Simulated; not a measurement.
# 2H-TaOSe monolayer in a perpendicular field, part 2 of 2

Aim: how the 2H-TaOSe monolayer screens a field along its normal, and what the field does to its bands. A positive field points along +c.

Plane-wave DFT, PBE-D3(BJ), built-in PAW (set soft_1); PAW set soft_1.

So far. Step 2 (Relaxing the slab): The lattice constant a goes from 3.247 to 3.193 Å.

## 3. Single point, field 0

A sawtooth potential applies the field, turning back in the middle of the vacuum. With the dipole correction the typed value is the field outside the slab. The induced dipole is small, so the SCF threshold is tight.

The cell differs from the one that the last finished run ended in (c 37.382 → 20.842 Å).

input.yaml

```yaml
crystal:
  lattice:
    - [3.1933368211, 0.0, 0.0]
    - [-1.5966684106, 2.7655108099, 0.0]
    - [0.0, 0.0, 20.8424868335]
  atoms:
    - { symbol: Se, position: [0.3333333333, 0.6666666667, 0.4318102764], spin: 0.02 }
    - { symbol: Ta, position: [0.0, 0.0, 0.5188107448], spin: 0.18 }
    - { symbol: O, position: [0.3333333333, 0.6666666667, 0.5681897236], spin: 0.07 }
magnetization:
  spin_polarized: true
kpoints:
  mp_grid: { grid: [18, 18, 1] }
  band_path:
    path: [[0, 0, 0], [0.5, 0, 0], [0.33333333, 0.33333333, 0], [0, 0, 0]]
    npoints: 16
hamiltonian:
  xc: pbe
  dispersion: d3bj
  pseudopotentials: { kind: paw, paw: { folder: soft_1 } }
scf:
  occupations: { method: fermi_dirac, width: 0.02585 }
  convergence: { dr2_threshold: 1.0e-10 }
efield:
  axis: 3
  dipole_correction: true
  ramp_position: 0.97
  ramp_width: 0.06
  amplitude: 0
output:
  dos: { projected: true, e_range: [-6, 5] }
  write_potential: true
  write_density: true
  volumetric_format: npy
  elf: true
```

Run with:

```bash
dft run input.yaml --threads 2 --pin off --max-ram 3072MiB --backend cpu --events-out ev --progress --plain --runs-dir out
```

Numbers of over 12 decimals in the logs are rounded to 6 here.

What it wrote:

```text
[...]
Crystal: 3 atoms, lattice volume = 184.064 Å³
Basis set: ecut = 420 eV, 3645 PW (Γ)
Bands: 22, of which v1, the nominal top of the filled ones, is band 18 counted from 1 (17 counted from 0)
Symmetry: 6 space group operations
k-points: 37 of 324 (time reversal used)
[...]
Starting moments: Σ|m| = 0.27 μB on 3 of 3 sites
[...]
SCF iter   1: F=—  HF=-15969.482020 eV  |F-HF|=—  |Δ(HF+E_count)|=         —  Δρ=1.72e-2 (↑1.67e-2 ↓1.72e-2)  dr2=2.65e0  dr2_m=2.81e-3  M=0.301 μB ∫|m|=0.302 μB  β_m=1.00  ethr=3.10e-3  p=0.000 e·Å  D=1.98e-6 V/Å  ΔV_dip=-0.00 eV  dr2_dipole=1.16e-2  V_vac-E_F(+/−)=5.84/5.84 eV  ⟨swp⟩=9.6  Hψ=9250  notcnv=0
[...]
efield: sawtooth ramp at fractional position 0.9700 (set: `efield.ramp_position`, or a place that a band, a saddle search or an elastic batch's reference lends), width 0.0600; the density the first Hamiltonian is built on has a dipole p = 0.000 e·Å; the dipole correction subtracts the counter field D = 1.98e-6 V/Å, which shifts the + side's vacuum level by -0.00 eV against the − side's; the planar-averaged density in the ramp window peaks in size at 1.1e-5 e/Å³
[...]
SCF iter   2: F=—  HF=-15970.899829 eV  |F-HF|=—  |Δ(HF+E_count)|=    1.42e0  Δρ=9.82e-3 (↑9.82e-3 ↓9.74e-3)  dr2=8.46e-1  dr2_m=5.37e-3  M=0.488 μB ∫|m|=0.490 μB  β_m=0.48  ethr=3.10e-3  p=-0.005 e·Å  D=-4.83e-3 V/Å  ΔV_dip=0.10 eV  dr2_dipole=3.31e-3  V_vac-E_F(+/−)=5.40/5.30 eV  ⟨swp⟩=2.1  Hψ=3181  notcnv=0  defer=12
density mixer auto → msr1: a metal under ldos (density of states about μ 1.02 of a free-electron gas's, 12 screened modes)
SCF iter   3: F=—  HF=-15972.315334 eV  |F-HF|=—  |Δ(HF+E_count)|=    1.42e0  Δρ=4.81e-3 (↑4.35e-3 ↓4.81e-3)  dr2=6.93e-2  dr2_m=1.97e-3  M=0.613 μB ∫|m|=0.619 μB  β_m=0.63  ethr=2.42e-3  p=-0.005 e·Å  D=-4.65e-3 V/Å  ΔV_dip=0.10 eV  dr2_dipole=2.69e-4  V_vac-E_F(+/−)=4.99/4.90 eV  ⟨swp⟩=3.3  Hψ=2832  notcnv=0  defer=12
[...]
SCF iter  13: F=-15972.377703 eV  HF=-15972.377703 eV  |F-HF|=4.37e-11  |Δ(HF+E_count)|=   1.16e-9  Δρ=3.87e-8 (↑3.50e-8 ↓3.87e-8)  dr2=1.56e-11  dr2_m=5.19e-13  M=0.652 μB ∫|m|=0.661 μB  ethr=1.00e-12  p=-0.021 e·Å  D=-2.04e-2 V/Å  ΔV_dip=0.42 eV  dr2_dipole=3.04e-12  V_vac-E_F(+/−)=5.39/4.97 eV  ⟨swp⟩=3.5  Hψ=5560  notcnv=0
SCF 1 converged in 13 iterations: F = -15972.377703 eV  dr2 = 1.56e-11
[...]
NSCF: frozen V_eff on 49 k-points
efield: sawtooth ramp at fractional position 0.9700 (kept from the solve that this one continues, or follows in the run), width 0.0600; the density the first Hamiltonian is built on has a dipole p = -0.021 e·Å; the dipole correction subtracts the counter field D = -2.04e-2 V/Å, which shifts the + side's vacuum level by +0.42 eV against the − side's; the planar-averaged density in the ramp window peaks in size at 1.2e-5 e/Å³
SCF converged after 13 iterations
Magnetization: 0.6523 μB (17.8261 up, 17.1739 down)
Absolute magnetization: 0.6609 μB (∫|ρ↑−ρ↓|, with the PAW one-centre terms)
[...]
Per-site moments (μB) at R_I (Å): [(0.017340, 1.066710), (0.196863, 0.870985), (0.073810, 0.870985)]
Free energy (F): -15972.377703 eV
[...]
Internal energy: -15972.374157 eV  (E = F + TS)
E sigma→0 (E₀):  -15972.375930 eV
Entropy (-TS):   -0.003546 eV (-1.182 meV/atom)
Fermi energy:    -0.541012 eV
Dipole field:    D = -0.020388 V/Å  (p = -0.020739 e·Å, saw-weighted, corrected)
Work function:   Φ+ = 5.3941 eV   Φ− = 4.9692 eV
Levels:          The Fermi level and band energies are counted from a zero that moves with the ramp; work functions are not
[...]
--- Band table (eV; the first three rows and the last of 74) ---
  k-point 0 ↑: bands = [... 14 lower, -3.7081, -1.3416, -1.3416, 0.3149, 2.5817, 2.8867, 2.8867, 2.9323]
  k-point 1 ↑: bands = [... 14 lower, -3.6607, -1.5344, -1.3880, 0.3085, 2.4431, 2.7383, 2.8082, 3.0649]
  k-point 2 ↑: bands = [... 14 lower, -3.5494, -2.0180, -1.5059, 0.1730, 2.3422, 2.4863, 2.7089, 3.3145]
  k-point 36 ↓: bands = [... 14 lower, -5.0787, -4.4086, -2.7373, -0.3610, 1.8848, 3.1646, 4.3875, 4.5237]
```

Elapsed: 30 s, on 2 threads of Arm Neoverse V1, shared host; peak memory 0.64 GiB; 60 s of CPU time.

This step gave:

| Quantity | Value |
| --- | --- |
| energy at zero smearing | -15972.3759 eV |
| total moment | 0.6523 μB |
| site moments | 0.01734, 0.1969, 0.07381 μB |
| work function, upper face | 5.394 eV |
| work function, lower face | 4.969 eV |
| dipole along the normal | -0.02074 e·Å |
| step between the vacuum levels | 0.4249 eV |

Running mean over a fixed 2.8 Å (it still follows the layers) of the planar mean; the ramp of the sawtooth is left out. Table of electron's electrostatic potential energy less the Fermi level by z:

| z (Å) | electron's electrostatic potential energy less the Fermi level (eV) |
| --- | --- |
| 3.0 | 4.97 |
| 3.5 | 4.97 |
| 4.0 | 4.97 |
| 4.5 | 4.97 |
| 5.0 | 4.97 |
| 5.5 | 4.96 |
| 6.0 | 4.92 |
| 6.5 | 4.74 |
| 7.0 | 3.92 |
| 7.5 | 2.38 |
| 8.0 | 0.767 |
| 8.5 | -1.02 |
| 9.0 | -3.31 |
| 9.5 | -6.67 |
| 10.0 | -9.05 |
| 10.5 | -10.3 |
| 11.0 | -10.1 |
| 11.5 | -8.40 |
| 12.0 | -5.24 |
| 12.5 | -1.26 |
| 13.0 | 2.08 |
| 13.5 | 4.36 |
| 14.0 | 5.24 |
| 14.5 | 5.37 |
| 15.0 | 5.39 |
| 15.5 | 5.39 |
| 16.0 | 5.39 |
| 16.5 | 5.39 |
| 17.0 | 5.39 |
| 17.5 | 5.39 |

The density of states has structure finer than the step of the table below, so its rows give means over 0.25 eV, whole bins alone (the curve runs from -6 to 1.99 eV). Peaks (eV: height): total -5.200: 7.81, -5.120: 6.51, -4.980: 5.50, -2.250: 11.0, -2.170: 8.55, -0.430: 6.47, 0.180: 5.57; up -5.590: 3.23, -5.200: 6.39, -4.510: 1.78, -2.940: 1.57, -2.470: 2.67, -2.250: 9.53, -0.430: 6.47; down -5.610: 2.26, -5.040: 4.26, -4.980: 3.99, -4.700: 2.06, -2.170: 7.61, 0.090: 4.93, 0.180: 5.37.

Density of states against energy, zero at the Fermi level; means over each step; values in states/eV a cell:

| energy (eV) | total | up | down |
| --- | --- | --- | --- |
| -5.75 | 3.16 | 1.90 | 1.26 |
| -5.50 | 3.52 | 1.65 | 1.87 |
| -5.25 | 4.24 | 2.69 | 1.54 |
| -5.00 | 4.21 | 1.37 | 2.83 |
| -4.75 | 1.95 | 0.868 | 1.08 |
| -4.50 | 1.86 | 0.960 | 0.900 |
| -4.25 | 1.40 | 0.592 | 0.812 |
| -4.00 | 0.757 | 0.366 | 0.392 |
| -3.75 | 0.795 | 0.397 | 0.398 |
| -3.50 | 0.719 | 0.364 | 0.355 |
| -3.25 | 0.764 | 0.408 | 0.356 |
| -3.00 | 1.61 | 0.878 | 0.734 |
| -2.75 | 0.827 | 0.332 | 0.495 |
| -2.50 | 2.55 | 1.52 | 1.03 |
| -2.25 | 4.76 | 2.38 | 2.38 |
| -2.00 | 1.34 | 0.563 | 0.777 |
| -1.75 | 1.08 | 0.552 | 0.525 |
| -1.50 | 1.60 | 0.899 | 0.698 |
| -1.25 | 1.42 | 0.610 | 0.811 |
| -1.00 | 0.816 | 0.375 | 0.441 |
| -0.75 | 0.542 | 0.224 | 0.318 |
| -0.50 | 2.14 | 2.13 | 0.0104 |
| -0.25 | 0.804 | 0.748 | 0.0565 |
| 0.00 | 2.09 | 0.251 | 1.84 |
| 0.25 | 1.70 | 0.193 | 1.51 |
| 0.50 | 0.436 | 0.176 | 0.260 |
| 0.75 | 0.390 | 0.193 | 0.197 |
| 1.00 | 0.177 | 5.8e-4 | 0.177 |
| 1.25 | 0.190 | 0 | 0.190 |
| 1.50 | 3.8e-4 | 0 | 3.8e-4 |

Projected DOS per atom over height of the atomic layer and energy from the Fermi level. Layers: Se Ta O from below.

Ten even steps from '0' (0.00 states/eV) to '9' (3.00 states/eV), each cell a mean:
```
000
000
000
000
010
051
040
010
110
310
210
722
401
200
100
100
100
202
103
239
235
123
```
Columns: height of the atomic layer (Å) from 9 to 11.8 (not evenly spaced); rows upwards: energy from the Fermi level (eV) from -5.96 to 1.96.

Projected DOS per atom, spin up over height of the atomic layer and energy from the Fermi level. Layers: Se Ta O from below.

Values in states/eV, 22 rows by 3 columns, each cell a mean:
```
0.00 0.00 0.00
0.00 0.00 0.00
0.00 0.00 0.00
0.02 0.11 0.06
0.02 0.11 0.05
0.02 0.17 0.06
0.21 1.23 0.28
0.05 0.26 0.08
0.19 0.23 0.01
0.48 0.32 0.04
0.32 0.18 0.04
1.08 0.33 0.32
0.73 0.17 0.24
0.42 0.12 0.14
0.26 0.09 0.07
0.23 0.07 0.06
0.22 0.05 0.12
0.33 0.07 0.37
0.19 0.09 0.51
0.30 0.51 1.43
0.33 0.43 0.85
0.34 0.47 0.76
```
Columns: height of the atomic layer (Å) from 9 to 11.8 (not evenly spaced); rows upwards: energy from the Fermi level (eV) from -5.96 to 1.96.

Projected DOS per atom, spin down over height of the atomic layer and energy from the Fermi level. Layers: Se Ta O from below.

Values in states/eV, 22 rows by 3 columns, each cell a mean:
```
0.00 0.00 0.00
0.00 0.03 0.02
0.01 0.11 0.05
0.01 0.14 0.05
0.04 0.37 0.08
0.15 1.34 0.27
0.00 0.00 0.00
0.11 0.14 0.01
0.29 0.24 0.01
0.47 0.25 0.04
0.34 0.15 0.04
1.21 0.29 0.40
0.56 0.13 0.18
0.47 0.12 0.16
0.23 0.07 0.06
0.24 0.06 0.08
0.23 0.04 0.17
0.34 0.07 0.46
0.19 0.15 0.64
0.30 0.58 1.57
0.39 0.47 0.87
0.23 0.27 0.42
```
Columns: height of the atomic layer (Å) from 9 to 11.8 (not evenly spaced); rows upwards: energy from the Fermi level (eV) from -5.96 to 1.96.

Deep bands are left out, so band numbers here count from the lowest band kept and differ from the log's. The electronic bands at the labelled points (eV, zero at the Fermi level; # counts the bands kept):

| point | up #5 | up #6 | up #7 | up #8 | down #5 | down #6 | down #7 | down #8 |
| --- | --- | --- | --- | --- | --- | --- | --- | --- |
| Γ | -0.80 | -0.80 | 0.86 | 3.12 | -0.60 | -0.60 | 1.36 | 3.40 |
| halfway | -2.49 | -1.27 | -0.23 | 2.42 | -2.42 | -1.13 | 0.26 | 2.62 |
| M | -2.25 | -1.35 | -0.64 | 2.67 | -2.17 | -1.27 | -0.11 | 2.96 |
| halfway | -2.87 | -2.25 | -0.33 | 2.37 | -2.74 | -2.17 | 0.21 | 2.73 |
| K | -3.95 | -2.27 | -0.43 | 2.04 | -3.87 | -2.20 | 0.18 | 2.43 |
| halfway | -2.59 | -1.84 | -0.29 | 2.40 | -2.50 | -1.72 | 0.21 | 2.65 |
| Γ | -0.80 | -0.80 | 0.86 | 3.12 | -0.60 | -0.60 | 1.36 | 3.40 |

Spin density in the ca plane at fractional y = 0.667, with atoms of Se and O within 0.2 Å of it.

Ten even steps from '0' (0.00 e/Å³) to '9' (0.10 e/Å³), each cell a mean:
```
00000000000000000000001377310000000000000000
00000000000000000000001377310000000000000000
00000000000000000000001244100000000000000000
00000000000000000000000111022100000000000000
00000000000000000000000000387200000000000000
00000000000000000000000000498200000000000000
00000000000000000000000110122100000000000000
00000000000000000000001243100000000000000000
```
Columns run along c (16.0 Å, from fractional 0.09 to 0.86 of the cell), rows up along a (3.2 Å). Atoms in or near the plane, at fractional coordinates: Se at (0.43, 0.33), O at (0.57, 0.33).

ELF in the ca plane at fractional y = 0.667, with atoms of Se and O within 0.2 Å of it. It is the smooth field of the valence electrons, not physical close to the nuclei.

Ten even steps from '0' (0.00) to '9' (0.88), each cell a mean:
```
00000000000000001123432233211000000000000000
00000000000000000122332134110000000000000000
00000000000000124677775211245420000000000000
00000000000001368997787413789862100000000000
00000000000002589983267415868974100000000000
00000000000002589982257416857984100000000000
00000000000001479997687413789863100000000000
00000000000000135788875211356521000000000000
```
Columns run along c (16.0 Å, from fractional 0.09 to 0.86 of the cell), rows up along a (3.2 Å). Atoms in or near the plane, at fractional coordinates: Se at (0.43, 0.33), O at (0.57, 0.33).

Valence density in the ca plane at fractional y = 0.667, with atoms of Se and O within 0.2 Å of it. It is the smooth field of the valence electrons, not physical close to the nuclei.

Ten steps, logarithmic in the rise over the least value, from '0' (0 e/Å³) to '9' (28 e/Å³), each cell a mean:
```
00000000000000000001111122110000000000000000
00000000000000000001111122110000000000000000
00000000000000000012221112111000000000000000
00000000000000000134432112343200000000000000
00000000000000001259952112566310000000000000
00000000000000001259962112566410000000000000
00000000000000000135532112344200000000000000
00000000000000000112221112221000000000000000
```
Columns run along c (16.0 Å, from fractional 0.09 to 0.86 of the cell), rows up along a (3.2 Å). Atoms in or near the plane, at fractional coordinates: Se at (0.43, 0.33), O at (0.57, 0.33).

The work function of the upper face is 5.39 eV.

## 4. Single point, field 0.1 V/Å

input.yaml: that of step 3 with these lines changed.

```diff
@@ -26,7 +26,6 @@
   dipole_correction: true
-  ramp_position: 0.97
-  ramp_width: 0.06
-  amplitude: 0
+  ramp_position: 0.928
+  ramp_width: 0.1439
+  amplitude: 0.1
 output:
-  dos: { projected: true, e_range: [-6, 5] }
   write_potential: true
@@ -34,2 +33 @@
   volumetric_format: npy
-  elf: true
```

What it wrote:

```text
[...]
Crystal: 3 atoms, lattice volume = 184.064 Å³
Basis set: ecut = 420 eV, 3645 PW (Γ)
Bands: 22, of which v1, the nominal top of the filled ones, is band 18 counted from 1 (17 counted from 0)
Symmetry: 6 space group operations
k-points: 37 of 324 (time reversal used)
[...]
Starting moments: Σ|m| = 0.27 μB on 3 of 3 sites
[...]
k-point 0 ↑: bands = [... 14 lower, -3.7379, -1.3665, -1.3665, 0.2944, 2.5674, 2.8658, 2.8658, 2.9052]
  k-point 1 ↑: bands = [... 14 lower, -3.6907, -1.5593, -1.4131, 0.2880, 2.4264, 2.7124, 2.7841, 3.0410]
  k-point 2 ↑: bands = [... 14 lower, -3.5798, -2.0435, -1.5314, 0.1529, 2.3136, 2.4718, 2.6844, 3.2912]
  k-point 36 ↓: bands = [... 14 lower, -5.1044, -4.4332, -2.7644, -0.3846, 1.8657, 3.1341, 4.3578, 4.5020]
[key lines of the parts left out:]
SCF converged after 13 iterations
Magnetization: 0.6521 μB (17.8261 up, 17.1739 down)
Free energy (F): -15972.376724 eV
Fermi energy:    -0.560757 eV
Dipole field:    D = 0.001146 V/Å  (p = 0.001166 e·Å, saw-weighted, corrected)
```

The job ended after 29 s (2 threads; peak memory 0.64 GiB).

The dipole is 0.00117 e·Å, 0.0219 e·Å from its value without field.

## 5. Single point, field -0.1 V/Å

input.yaml: that of step 4 with these lines changed.

```diff
@@ -28,3 +28,3 @@
   ramp_width: 0.1439
-  amplitude: 0.1
+  amplitude: -0.1
 output:
```

What it wrote:

```text
[...]
Crystal: 3 atoms, lattice volume = 184.064 Å³
Basis set: ecut = 420 eV, 3645 PW (Γ)
Bands: 22, of which v1, the nominal top of the filled ones, is band 18 counted from 1 (17 counted from 0)
Symmetry: 6 space group operations
k-points: 37 of 324 (time reversal used)
[...]
Starting moments: Σ|m| = 0.27 μB on 3 of 3 sites
[...]
k-point 0 ↑: bands = [... 14 lower, -3.6789, -1.3174, -1.3174, 0.3345, 2.5908, 2.9071, 2.9071, 2.9589]
  k-point 1 ↑: bands = [... 14 lower, -3.6313, -1.5101, -1.3637, 0.3281, 2.4555, 2.7633, 2.8316, 3.0883]
  k-point 2 ↑: bands = [... 14 lower, -3.5197, -1.9932, -1.4810, 0.1923, 2.3672, 2.4995, 2.7329, 3.3372]
  k-point 36 ↓: bands = [... 14 lower, -5.0535, -4.3845, -2.7107, -0.3380, 1.9033, 3.1945, 4.4164, 4.5448]
[key lines of the parts left out:]
SCF converged after 13 iterations
Magnetization: 0.6524 μB (17.8262 up, 17.1738 down)
Free energy (F): -15972.380871 eV
Fermi energy:    -0.521890 eV
Dipole field:    D = -0.041903 V/Å  (p = -0.042624 e·Å, saw-weighted, corrected)
```

Wall time 29 s (2 threads); peak memory 0.64 GiB; 58 s of CPU time.

The dipole is -0.0426 e·Å, -0.0219 e·Å from its value without field.

## 6. Response, atoms held

This step: plane-wave DFT, PBE-D3(BJ), built-in PAW (set soft_1); response to a field along the normal, atoms held; PAW set soft_1.

The dipoles give the slope, and the difference of two potentials shows where the field is screened.

This step gave:

```
equivalent conductor thickness p/(ε₀AE) : 4.486 Å
distance between the outer atoms        : 2.842 Å
```

Dipole of the cell against applied field:

| applied field (V/Å) | dipole of the cell (e·Å) |
| --- | --- |
| -0.1000 | -0.0426 |
| 0.0000 | -0.0207 |
| 0.1000 | 0.00117 |

The total moment stays at 0.652 μB for applied field from -0.1 to 0.1 V/Å.

Local field over the applied field, running mean. From the potentials at -0.1 and 0.1 V/Å; running mean over 2.5 Å. Local field over applied field against z:

| z (Å) | local field over applied field |
| --- | --- |
| 4.5 | 0.999 |
| 5.0 | 0.996 |
| 5.5 | 0.988 |
| 6.0 | 0.965 |
| 6.5 | 0.907 |
| 7.0 | 0.790 |
| 7.5 | 0.627 |
| 8.0 | 0.448 |
| 8.5 | 0.267 |
| 9.0 | 0.128 |
| 9.5 | 0.0658 |
| 10.0 | 0.0461 |
| 10.5 | 0.0583 |
| 11.0 | 0.121 |
| 11.5 | 0.228 |
| 12.0 | 0.369 |
| 12.5 | 0.541 |
| 13.0 | 0.713 |
| 13.5 | 0.853 |
| 14.0 | 0.943 |
| 14.5 | 0.982 |
| 15.0 | 0.995 |
| 15.5 | 0.999 |
| 16.0 | 1.000 |
| 16.5 | 1.000 |

Electrons, planar mean, per unit field. Table of induced electron density by z:

| z (Å) | induced electron density (e/Å³ per V/Å) |
| --- | --- |
| 4.05 | 1.3e-6 |
| 4.49 | 4.1e-6 |
| 4.92 | 1.2e-5 |
| 5.36 | 3.5e-5 |
| 5.79 | 9.9e-5 |
| 6.22 | 2.6e-4 |
| 6.66 | 6.4e-4 |
| 7.09 | 0.00145 |
| 7.53 | 0.00281 |
| 7.96 | 0.00369 |
| 8.39 | 0.00202 |
| 8.83 | 0.00102 |
| 9.26 | 0.00112 |
| 9.70 | -1.2e-4 |
| 10.13 | -0.00162 |
| 10.71 | 6.3e-4 |
| 11.14 | 1.2e-4 |
| 11.58 | -0.00219 |
| 12.01 | -0.00167 |
| 12.45 | -0.00365 |
| 12.88 | -0.00255 |
| 13.32 | -0.00115 |
| 13.75 | -4.4e-4 |
| 14.18 | -1.6e-4 |
| 14.62 | -5.2e-5 |
| 15.05 | -1.7e-5 |
| 15.49 | -5.1e-6 |
| 15.92 | -1.6e-6 |
| 16.36 | -4.8e-7 |
| 16.79 | -1.4e-7 |

By hand: between -0.1 and 0.1 V/Å the dipole changes by 0.04379 e·Å, a slope of 0.2189 e·Å²/V. A perfect conductor of thickness t has p = ε₀AEt, so t = 180.95 × 0.2189 / 8.831 = 4.49 Å (e/ε₀ = 180.95 V·Å, A in Å²).

The induced dipole is that of a conductor 4.49 Å thick.

## 7. What came out

| Property | Result |
| --- | --- |
| gap without field | none |
| work function, upper face | 5.39 eV |
| step between the vacuum levels | 0.425 eV |
| equivalent conductor thickness, atoms held | 4.49 Å |

The induced dipole equals that of a perfect conductor 4.49 Å thick, while the outer atoms lie 2.84 Å apart. The two faces differ: the vacuum level above lies 0.42 eV higher than the one below. There is no gap over 0.03 eV, with or without the field. For an open d or f shell that can be the fault of a semilocal functional without a Hubbard term. The magnetic order is the one reached from the typed start; other orders were not compared. Spin-orbit coupling is left out, which matters for the bands of elements this heavy.

[Logs are printed without paths, hosts, clocks, repeated set-up lines and the standing remarks that a program may print on its own settings, such as how far it seeks lower states.]

[Hosts, paths, dates, database ids (printed as entryN), source tags and the programs' standing remarks are cut or masked in the printed files.]

[Maps of the electrostatic potential energy from the program leave out the sawtooth potential of an applied field or a dipole correction, so their vacuum need not be flat; planar profiles and work functions include it.]
